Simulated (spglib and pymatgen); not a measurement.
Simulated powder pattern, Cu Kα1, λ = 1.54056 Å (kinematic, ideal powder, no thermal factors, no anomalous dispersion; the 14 strongest lines at most, above 1 %, up to 2θ = 90°):

```tsv
2θ (°)	I/Imax (%)
16.76	19
23.79	18
38.05	79
41.84	73
44.51	100
48.70	38
51.09	26
54.90	13
57.83	22
66.11	6.8
71.34	7.5
73.89	23
76.41	40
78.28	12
```

Question: Which structure gives this pattern?
A. Yb2(NiB2)3, Cmmm (No. 65), a = 7.6799 Å, b = 8.5747 Å, c = 3.4711 Å, α = β = γ = 90.00°
B. YbCdNi4, F-43m (No. 216), a = b = c = 6.9056 Å, α = β = γ = 90.00°
C. Yb2(Ni7B2)3, Fm-3m (No. 225), a = b = c = 10.5681 Å, α = β = γ = 90.00°
D. Yb3Ni13B2, P6/mmm (No. 191), a = b = 4.9072 Å, c = 10.7252 Å, α = β = 90.00°, γ = 120.00°

Answer: C, Yb2(Ni7B2)3, Fm-3m (No. 225), a = b = c = 10.5681 Å, α = β = γ = 90.00°

Other candidates: Yb2(NiB2)3, DFT-relaxed, Materials Project mp-14344; Yb3Ni13B2, DFT-relaxed, Materials Project mp-865970; YbCdNi4, DFT-relaxed, Materials Project mp-1077738.

Structure: Materials Project mp-1193375, relaxed with DFT. (spglib and pymatgen; tolerance 0.01 Å.)
